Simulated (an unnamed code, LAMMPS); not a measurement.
# Glassy 58ZnO-42GeO2 (mol %) (104 atoms): cost and accuracy of settings, part 2 of 3

One fixed geometry of glassy 58ZnO-42GeO2 (mol %) (104 atoms) is solved on a ladder of settings. A setting counts as converged where the r.m.s. difference of forces stays under 1 % of the r.m.s. force.

unnamed code; Kohn-Sham DFT, PBE, PAW (set soft_2), plane waves.

The cell: 25 Zn, 18 Ge and 61 O. The quench rate of 200 K/ps far exceeds what a furnace or splat quench reaches. The starting topology of bonds comes from the classical model. Sampling is at Γ alone, for a cell whose shortest periodic width is 11 Å.

So far. Step 4 (Dispersion D4): Forces differ from the reference by 17 meV/Å r.m.s., 1.4 % of their size; the pressure by -2.3 GPa.

### Step 5. Accuracy high

The program's preset is set to high. The cutoff stays at 420 eV, so this doesn't test the plane-wave basis.

This step: Kohn-Sham DFT, PBE, PAW (set soft_2), plane waves (unnamed code).

Contents of input.yaml:

```yaml
crystal:
  lattice:
    - [11.25025, 0.0, 0.0]
    - [0.0, 11.25025, 0.0]
    - [0.0, 0.0, 11.25025]
  atoms:
    [... the 104 atom lines of step 3 ...]
kpoints:
  mp_grid: { grid: [1, 1, 1] }
hamiltonian:
  xc: pbe
scf:
  occupations: { method: gaussian, width: 0.025 }
output:
  forces: true
  stress: true
  populations: true
  dos:
    method: { smearing: { sigma: 0.1 } }
    de: 0.1
    projected: { site_lists: { Ge: [Ge], O: [O], Zn: [Zn] } }
  eigenvalues: true
accuracy: high
```

Launch:

```sh
dft run input.yaml --threads 4 --pin off --max-ram 8192MiB --backend cpu --events-out ev --progress --plain --runs-dir out
```

Numbers of over 12 decimals in the logs are rounded to 6 here.

Output:

```text
[...]
Crystal: 104 atoms, lattice volume = 1423.923 Å³
Basis set: ecut = 420 eV, 27825 PW (Γ), exchange–correlation on 180×180×180 points (8 copies of the dense FFT grid, shifted against one another)
Bands: 563, of which v1, the nominal top of the filled ones, is band 459 counted from 1 (458 counted from 0)
Symmetry: 1 space group operations
[...]
k-points: 1
[...]
SCF iter   1: F=—  HF=-194884.513366 eV  |F-HF|=—  |Δ(HF+E_count)|=         —  Δρ=2.59e-3  dr2=1.41e-1  ethr=1.77e-3  ⟨swp⟩=6.0  Hψ=2108  notcnv=0  defer=58
[...]
SCF iter  12: F=—  HF=-194884.503359 eV  |F-HF|=—  |Δ(HF+E_count)|=   6.00e-9  Δρ=3.38e-7  dr2=2.06e-9  ethr=1.02e-12  ⟨swp⟩=2.0  Hψ=920  notcnv=0
SCF iter  13: F=-194884.503359 eV  HF=-194884.503359 eV  |F-HF|=5.82e-11  |Δ(HF+E_count)|=   2.10e-9  Δρ=2.23e-7  dr2=6.42e-10  ethr=1.00e-12  ⟨swp⟩=4.0  Hψ=1636  notcnv=0
SCF 1 converged in 13 iterations: F = -194884.503359 eV  dr2 = 6.42e-10
[...]
SCF converged after 13 iterations
Free energy (F): -194884.503359 eV
[...]
Internal energy: -194884.503359 eV  (E = F + TS)
E sigma→0 (E₀):  -194884.503359 eV
Fermi energy:    5.995955 eV
[...]
Σ components = -194884.503359   (vs F -194884.503359, Δ=0.00e0)
--- Forces (eV/Å), atoms counted from 1 ---
  atom   1  Zn    -0.27040906    -0.33902196    -1.18738867
  atom   2  Zn     0.16721583    -0.49488021    -0.31962903
  atom   3  Zn     0.37540690    -0.28090836    -0.84648127
  atom   4  Zn    -1.02175991     0.71314819     0.25805140
[...]
atom 104  O     -0.23273738     1.25975700     0.80355746
  max |Σ_I F_I| component: 3.22e-6 eV/Å
--- Stress (GPa, compression-positive) ---
        7.060608      -1.756142       0.172828
       -1.756142       6.813591      -1.376427
        0.172828      -1.376427       6.788001
  P = ⅓ Tr σ = 6.8874 GPa (68.874 kbar)
--- Band table (eV) ---
[...]
--- Löwdin populations: 104 sites ---
  site symbol       q [e]
     0     Zn     10.5165
     1     Zn     10.5008
     2     Zn     10.5315
[...]
103      O      7.2546
  spilling = 0.006955 (of n_electrons = 918.000000)
```

Run time: 44 s. Hardware: 4 threads of Arm Neoverse V2, shared host; peak memory 2.5 GiB; 2.8 min of CPU time.

Forces differ from the reference by 0.01 meV/Å r.m.s., 9.0e-4 % of their size, well within a tolerance of 1 %.

### Step 6. Cutoff 500 eV

A higher cutoff tests whether the basis of the reference is converged. It goes from 420 to 500 eV.

input.yaml, as its differences from that of step 5:

```diff
@@ -18,3 +18,3 @@
   dos:
-    method: { smearing: { sigma: 0.1 } }
+    method: { smearing: { sigma: 0.08 } }
     de: 0.1
@@ -22,2 +22,3 @@
   eigenvalues: true
-accuracy: high
+basis:
+  ecutwfc: "500 eV"
```

Output:

```text
[...]
Crystal: 104 atoms, lattice volume = 1423.923 Å³
Basis set: ecut = 500 eV, 36137 PW (Γ), exchange–correlation on 180×180×180 points (8 copies of the dense FFT grid, shifted against one another)
Bands: 563, of which v1, the nominal top of the filled ones, is band 459 counted from 1 (458 counted from 0)
Symmetry: 1 space group operations
[...]
k-points: 1
[...]
SCF iter   1: F=—  HF=-194884.978954 eV  |F-HF|=—  |Δ(HF+E_count)|=         —  Δρ=2.80e-3  dr2=1.45e-1  ethr=1.77e-3  ⟨swp⟩=6.0  Hψ=2114  notcnv=0  defer=57
[...]
SCF iter   9: F=—  HF=-194884.972347 eV  |F-HF|=—  |Δ(HF+E_count)|=   1.49e-6  Δρ=6.95e-6  dr2=5.99e-7  ethr=1.50e-10  ⟨swp⟩=2.0  Hψ=920  notcnv=0  defer=96
SCF iter  10: F=-194884.972347 eV  HF=-194884.972347 eV  |F-HF|=2.39e-8  |Δ(HF+E_count)|=   2.43e-8  Δρ=1.95e-6  dr2=5.35e-8  ethr=1.09e-11  ⟨swp⟩=10.0  Hψ=2895  notcnv=0
SCF 1 converged in 10 iterations: F = -194884.972347 eV  dr2 = 5.35e-8
[...]
SCF converged after 10 iterations
Free energy (F): -194884.972347 eV
[...]
Internal energy: -194884.972347 eV  (E = F + TS)
E sigma→0 (E₀):  -194884.972347 eV
Fermi energy:    5.995941 eV
[...]
Σ components = -194884.972347   (vs F -194884.972347, Δ=0.00e0)
--- Forces (eV/Å), atoms counted from 1 ---
  atom   1  Zn    -0.26992073    -0.34182267    -1.18606684
  atom   2  Zn     0.16699558    -0.49558787    -0.32197565
  atom   3  Zn     0.37778180    -0.27987093    -0.84509244
  atom   4  Zn    -1.01945599     0.71285011     0.25793800
[...]
atom 104  O     -0.23201359     1.26224191     0.80527441
  max |Σ_I F_I| component: 7.74e-5 eV/Å
--- Stress (GPa, compression-positive) ---
        7.042753      -1.756497       0.172530
       -1.756497       6.797873      -1.376119
        0.172530      -1.376119       6.775826
  P = ⅓ Tr σ = 6.8722 GPa (68.722 kbar)
--- Band table (eV) ---
[...]
--- Löwdin populations: 104 sites ---
  site symbol       q [e]
     0     Zn     10.5167
     1     Zn     10.5011
     2     Zn     10.5317
[...]
103      O      7.2537
  spilling = 0.006992 (of n_electrons = 918.000000)
```

It took 48 s on 4 threads; peak memory 2.9 GiB; 3.1 min of CPU time.

Forces differ from the reference by 1.5 meV/Å r.m.s., 0.13 % of their size, well within a tolerance of 1 %; the energy by -4.5 meV/atom.

### Step 7. Functional revPBE

This functional strengthens the gradient correction of exchange, which tends to weaken binding against PBE.

This step: Kohn-Sham DFT, revPBE, PAW (set soft_2), plane waves (unnamed code).

input.yaml, the sections that differ from step 6:

```yaml
hamiltonian:
  xc: revpbe
output:
  forces: true
  stress: true
  populations: intrinsic
  dos:
    method: { smearing: { sigma: 0.1 } }
    de: 0.1
    projected: { site_lists: { Ge: [Ge], O: [O], Zn: [Zn] } }
  eigenvalues: true
# crystal, kpoints, scf: as in step 6
# basis: removed
```

Output:

```text
[...]
Crystal: 104 atoms, lattice volume = 1423.923 Å³
Basis set: ecut = 420 eV, 27825 PW (Γ), exchange–correlation on 160×160×160 points (8 copies of the dense FFT grid, shifted against one another)
Bands: 563, of which v1, the nominal top of the filled ones, is band 459 counted from 1 (458 counted from 0)
Symmetry: 1 space group operations
[...]
k-points: 1
[...]
SCF iter   1: F=—  HF=-195131.990474 eV  |F-HF|=—  |Δ(HF+E_count)|=         —  Δρ=5.06e-3  dr2=3.64e-1  ethr=1.77e-3  ⟨swp⟩=6.0  Hψ=2108  notcnv=0  defer=57
[...]
SCF iter  10: F=—  HF=-195131.931685 eV  |F-HF|=—  |Δ(HF+E_count)|=   1.09e-6  Δρ=3.44e-6  dr2=1.72e-7  ethr=8.27e-11  ⟨swp⟩=2.0  Hψ=809  notcnv=0  defer=95
SCF iter  11: F=-195131.931686 eV  HF=-195131.931686 eV  |F-HF|=1.52e-8  |Δ(HF+E_count)|=   1.41e-7  Δρ=2.12e-6  dr2=5.85e-8  ethr=1.09e-11  ⟨swp⟩=12.0  Hψ=2722  notcnv=0
SCF 1 converged in 11 iterations: F = -195131.931686 eV  dr2 = 5.85e-8
[...]
SCF converged after 11 iterations
Free energy (F): -195131.931686 eV
[...]
Internal energy: -195131.931686 eV  (E = F + TS)
E sigma→0 (E₀):  -195131.931686 eV
Fermi energy:    6.183150 eV
[...]
Σ components = -195131.931686   (vs F -195131.931686, Δ=0.00e0)
--- Forces (eV/Å), atoms counted from 1 ---
  atom   1  Zn    -0.32732522    -0.31603707    -1.14579757
  atom   2  Zn     0.15876176    -0.53304538    -0.32931154
  atom   3  Zn     0.38681615    -0.23553040    -0.86623973
  atom   4  Zn    -1.01261849     0.74257245     0.27262445
[...]
atom 104  O     -0.26586454     1.30254175     0.80742492
  max |Σ_I F_I| component: 4.90e-5 eV/Å
--- Stress (GPa, compression-positive) ---
        9.798892      -1.756719       0.211832
       -1.756719       9.551235      -1.375742
        0.211832      -1.375742       9.574846
  P = ⅓ Tr σ = 9.6417 GPa (96.417 kbar)
--- Band table (eV) ---
[...]
--- intrinsic populations: 104 sites ---
  site symbol       q [e]
     0     Zn     10.5229
     1     Zn     10.5127
     2     Zn     10.5431
[...]
103      O      7.4049
  spilling = 0.000000 (of n_electrons = 918.000000)
```

Run time: 38 s. Hardware: 4 threads; peak memory 2.3 GiB.

Forces differ from the reference by 36 meV/Å r.m.s., 3.1 % of their size; the pressure by +2.8 GPa and the gap by +0.08 eV.

### Step 8. A changed input

The input is spoilt on purpose; the run shows how that looks.

This step: Kohn-Sham DFT, PBE, PAW (set soft_2), plane waves (unnamed code).

input.yaml, the sections that differ from step 7:

```yaml
hamiltonian:
  xc: pbe
scf:
  occupations: { method: gaussian, width: 0.025 }
  max_iter: 100
output:
  forces: true
ENCUT: 400
# crystal, kpoints: as in step 7
```

Output:

```text
Error: YAML parse error: error: line 120 column 1: unknown field `ENCUT`, expected one of crystal, accuracy, basis, kpoints, hamiltonian, magnetization, projection, total_charge, correlation, batch, efield, external_charges, scf, relax, neb, [...]
   --> <input>:120:1
    |
118 | output:
119 |   forces: true
120 | ENCUT: 400
    | ^ unknown field `ENCUT`, expected one of crystal, accuracy, basis, kpoints, hamiltonian, magnetization, projection, total_charge, correlation, batch, efield, external_charges, scf, relax, neb, saddle, md, ramp, phonons, dielectric, real_time, elastic, magnetic_configurations, gw, evaluate, workflow, output, checkpoint, execution
```

The job ended after 0.02 s (4 threads; peak memory 0.021 GiB).

The run ended with an error.

The program's message: “Error: YAML parse error: error: line 120 column 1: unknown field `ENCUT`, expected one of crystal, accuracy, basis, kpoints, hamiltonian, magnetization, projection, total_charge, correlation, batch, e …”

The fault in the input: a keyword of another program (ENCUT = 400). The fix is to take the foreign keyword out.

### Step 9. Other settings

Changed here: scf.occupations.method = "methfessel_paxton" and scf.occupations.width = 0.001.

input.yaml, the sections that differ from step 8:

```yaml
scf:
  occupations: { method: methfessel_paxton, width: 0.001 }
output:
  forces: true
  stress: true
  populations: true
  dos:
    method: { smearing: { sigma: 0.08 } }
    de: 0.1
    projected: { site_lists: { Ge: [Ge], O: [O], Zn: [Zn] } }
  eigenvalues: true
# crystal, kpoints, hamiltonian: as in step 8
```

Output:

```text
[...]
Crystal: 104 atoms, lattice volume = 1423.923 Å³
Basis set: ecut = 420 eV, 27825 PW (Γ), exchange–correlation on 160×160×160 points (8 copies of the dense FFT grid, shifted against one another)
Bands: 563, of which v1, the nominal top of the filled ones, is band 459 counted from 1 (458 counted from 0)
Symmetry: 1 space group operations
[...]
k-points: 1
[...]
SCF iter   1: F=—  HF=-194884.513020 eV  |F-HF|=—  |Δ(HF+E_count)|=         —  Δρ=2.59e-3  dr2=1.41e-1  ethr=1.77e-3  ⟨swp⟩=6.0  Hψ=2108  notcnv=0  defer=58
[...]
SCF iter   9: F=—  HF=-194884.503359 eV  |F-HF|=—  |Δ(HF+E_count)|=   9.26e-7  S|Δr|=    0.00e0  Δρ=4.46e-6  dr2=2.65e-7  ethr=1.19e-10  ⟨swp⟩=2.0  Hψ=908  notcnv=0  defer=96
SCF iter  10: F=-194884.503359 eV  HF=-194884.503359 eV  |F-HF|=2.19e-8  |Δ(HF+E_count)|=   8.42e-8  S|Δr|=    0.00e0  Δρ=1.97e-6  dr2=5.09e-8  ethr=1.09e-11  ⟨swp⟩=12.0  Hψ=2711  notcnv=0
SCF 1 converged in 10 iterations: F = -194884.503359 eV  dr2 = 5.09e-8
[...]
SCF converged after 10 iterations
Stability not checked: this state was not tested for a lower state beside it, because cold or Methfessel-Paxton smearing, or corrected tetrahedra, fill the levels in a way that the test cannot read (fill_not_monotonic; see scf.lower_state_search)
Free energy (F): -194884.503359 eV
[...]
Internal energy: -194884.503359 eV  (E = F + TS)
E sigma→0 (E₀):  -194884.503359 eV
Fermi energy:    5.995955 eV
Step filling:    the computed levels leave a gap of 0.9619 eV = 961.9 smearing widths at the electron count; against every level under it full and every level over it empty, smearing changes F+E_penalty+E_count by +0.00e0 meV and its σ→0 estimate by +0.00e0 meV
[...]
Σ components = -194884.503359   (vs F -194884.503359, Δ=0.00e0)
--- Forces (eV/Å), atoms counted from 1 ---
  atom   1  Zn    -0.27040557    -0.33903081    -1.18739487
  atom   2  Zn     0.16720638    -0.49488847    -0.31962539
  atom   3  Zn     0.37541738    -0.28093148    -0.84650558
  atom   4  Zn    -1.02174215     0.71312609     0.25803455
[...]
atom 104  O     -0.23273741     1.25975652     0.80355860
  max |Σ_I F_I| component: 4.79e-5 eV/Å
--- Stress (GPa, compression-positive) ---
        7.060603      -1.756139       0.172830
       -1.756139       6.813569      -1.376431
        0.172830      -1.376431       6.788002
  P = ⅓ Tr σ = 6.8874 GPa (68.874 kbar)
--- Band table (eV) ---
[...]
--- Löwdin populations: 104 sites ---
  site symbol       q [e]
     0     Zn     10.5165
     1     Zn     10.5008
     2     Zn     10.5315
[...]
103      O      7.2546
  spilling = 0.006955 (of n_electrons = 918.000000)
```

It took 35 s on 4 threads; peak memory 2.3 GiB; 2.2 min of CPU time.

Forces differ from the reference by 0 meV/Å r.m.s., 0 % of their size. The change had no effect here: energy, forces and cycles are those of the reference.

### Step 10. What each setting buys

Each row is set against the plane-wave reference (Kohn-Sham DFT, PBE, PAW (set soft_2), plane waves; r.m.s. force component 1.16 eV/Å). Energies are set beside the reference only for runs with its functional, potentials and electron count. The program adds a Pulay correction for the finite basis to its stress, so pressure follows the cutoff otherwise than in a code without one. Times are for 4 threads of Arm Neoverse V2, shared host. The reference's time includes ELF and grids, which some other runs skip.

```
                                                                           run  Δ force, r.m.s. (meV/Å)  share of r.m.s. force (%)  Δ energy (meV/atom)  Δ pressure (GPa)  Δ gap (eV)  cycles  time  host memory (GiB)
                                                                     reference                        -                          -                    -                 -           -      10  38 s                2.3
                                                                 dispersion D4                     16.7                       1.44                    -             -2.31           0      10  37 s                2.3
                                                                 accuracy high                     0.01                     9.0e-4                    0                 0           0      13  44 s                2.5
                                                                 cutoff 500 eV                     1.50                      0.129                -4.51           -0.0152      0.0016      10  48 s                2.9
                                                             functional revPBE                     36.4                       3.13                    -              2.75        0.08      11  38 s                2.3
scf.occupations.method = "methfessel_paxton" and scf.occupations.width = 0.001                        0                          0                    0                 0           0      10  35 s                2.3
```

(Part 2 of 3 ends here.)

[Logs are printed without paths, hosts, clocks, repeated set-up lines and the standing remarks that a program may print on its own settings, such as how far it seeks lower states.]

[Hosts, paths, dates, database ids (printed as entryN), source tags and the programs' standing remarks are cut or masked in the printed files.]
